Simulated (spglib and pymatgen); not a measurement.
TiPt₃: hexagonal, a = 5.5554 Å, b = 5.5554 Å, c = 9.0479 Å, α = 90.00°, β = 90.00°, γ = 120.00°.

Problem. Compute d for (021) and (-1 -2 3) and their interplanar angle.

Solution. d(021) = 2.325 Å, d(-1 -2 3) = 1.557 Å, angle between normals 130.5°; both lie in the zone [8 -1 2].

Problem. Compute d for (133) and (3 -1 1) and their interplanar angle.

Solution. d(133) = 1.220 Å, d(3 -1 1) = 1.783 Å, angle between normals 62.9°; both lie in the zone [3 4 -5].

Problem. Compute d for (132) and (1 -1 1) and their interplanar angle.

Solution. d(132) = 1.280 Å, d(1 -1 1) = 4.248 Å, angle between normals 95.9°; both lie in the zone [5 1 -4].

Structure: Materials Project mp-1189793, relaxed with DFT. Worked out with spglib and pymatgen to 0.01 Å.
